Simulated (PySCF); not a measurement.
Gas-phase reaction: 2 HBNH + 4 H₂ → B₂H₆ + 2 NH₃

Method: PySCF energies plus ideal-gas RRHO corrections (1 bar). † marks an energy on the PBE0/def2-TZVP geometry and frequencies; other levels use their own. MP2 and CCSD(T) freeze the core. 6-31G* has spherical d functions here. All species are closed-shell singlets. HBNH: computed as isolated molecules; such fragments, hydroxides, amides, oligomers or adducts are transient or little studied in the gas. MP2 isn't extrapolated to the basis-set limit. CCSD(T) isn't extrapolated to the basis-set limit.

HF/6-31G* gives ΔH°(298 K) = -142 kJ.

Q: What do CCSD(T)/def2-TZVPP†, PBE0/def2-QZVP†, MP2/def2-TZVPP† give?

A: CCSD(T)/def2-TZVPP†: -153 kJ; PBE0/def2-QZVP†: -210 kJ; MP2/def2-TZVPP†: -141 kJ. For scale, ΔH°(298 K) is -142 kJ at this level, -151 kJ at ωB97M-V/def2-TZVP†, and runs from -247 to -76 kJ over the 20 levels computed († marks an energy on the PBE0/def2-TZVP geometry).
